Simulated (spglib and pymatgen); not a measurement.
```cif
data_Ge20Rh12Sm8
_chemical_formula_sum 'Sm8 Ge20 Rh12'
_space_group_name_H-M_alt 'C2/c'
_space_group_IT_number 15
_space_group_name_Hall '-C 2yc'
_cell_length_a 11.63084
_cell_length_b 12.18485
_cell_length_c 5.98835
_cell_angle_alpha 90.000
_cell_angle_beta 119.441
_cell_angle_gamma 90.000
loop_
_space_group_symop_operation_xyz
  'x, y, z'
  '-x, -y, -z'
  '-x, y, -z+1/2'
  'x, -y, z+1/2'
  'x+1/2, y+1/2, z'
  '-x+1/2, -y+1/2, -z'
  '-x+1/2, y+1/2, -z+1/2'
  'x+1/2, -y+1/2, z+1/2'
loop_
_atom_site_label
_atom_site_type_symbol
_atom_site_symmetry_multiplicity
_atom_site_Wyckoff_symbol
_atom_site_fract_x
_atom_site_fract_y
_atom_site_fract_z
_atom_site_occupancy
Sm1 Sm 8 f 0.26945 0.13625 0.26712 1
Ge1 Ge 8 f 0.16556 0.09701 0.66648 1
Ge2 Ge 4 e 0.00000 0.21352 0.25000 1
Ge3 Ge 4 e 0.00000 0.50688 0.25000 1
Ge4 Ge 4 e 0.00000 0.22259 0.75000 1
Rh1 Rh 8 f 0.10149 0.35844 0.11557 1
Rh2 Rh 4 e 0.00000 0.00145 0.25000 1
```

Problem. Which lines does a powder of this crystal give with Ag Kα radiation (λ = 0.560885 Å)?

Solution. Simulated powder pattern, Ag Kα, λ = 0.560885 Å (kinematic, ideal powder, no thermal factors, no anomalous dispersion; the 30 strongest lines at most, above 1 %, up to 2θ = 30°):

```tsv
2θ (°)	I/Imax (%)	hkl
8.53	6.8	(130)
10.56	16	(040)
10.75	17	(-2 0 2)
12.04	48	(221)
12.27	55	(-4 2 1)
12.33	70	(240)
12.35	50	(002)
12.64	37	(-4 0 2)
12.72	12	(400)
13.81	9.6	(-3 3 2)
13.93	10	(311)
14.20	13	(-5 1 1)
15.10	100	(-2 4 2)
15.82	6.9	(331)
16.06	7.6	(-5 3 1)
17.50	15	(421)
17.76	9.7	(-6 2 1)
18.82	8.6	(170)
19.25	13	(261)
19.32	14	(023)+(-1 7 1)
19.39	9.6	(-4 6 1)
19.74	13	(-6 2 3)
21.22	8.5	(080)
21.60	22	(-4 0 4)
21.73	6.8	(402)
21.90	13	(640)
22.24	7.1	(-8 0 2)
23.07	6.8	(223)
24.80	15	(-2 4 4)+(-7 5 3)
25.10	7.2	(-6 4 4)
```

Structure: Materials Project mp-1190112, relaxed with DFT. (spglib and pymatgen; tolerance 0.01 Å.)
